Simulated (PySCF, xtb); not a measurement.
Re(O)3(Cl) anion (ClO₃Re), SMILES [O]=[Re](=[O])(=[O])[Cl] (connectivity only; charge and spin as stated), charge -1, multiplicity 2.

Harmonic wavenumbers (cm⁻¹) from GFN2-xTB (xtb) at its own minimum, in rising order: 142, 161, 174, 216, 261, 272, 778, 783, 797.

Q: What does PBE-D3(BJ)/def2-SVPD run with PySCF give at its own minimum? (An estimate is asked for; the answer gives what the named calculation found.)

A: 120, 147, 237, 261, 282, 322, 847, 885, 918. Paired by order, the mean absolute difference is 56 cm⁻¹ and the zero-point energies are 5.1 and 5.7 kcal/mol.
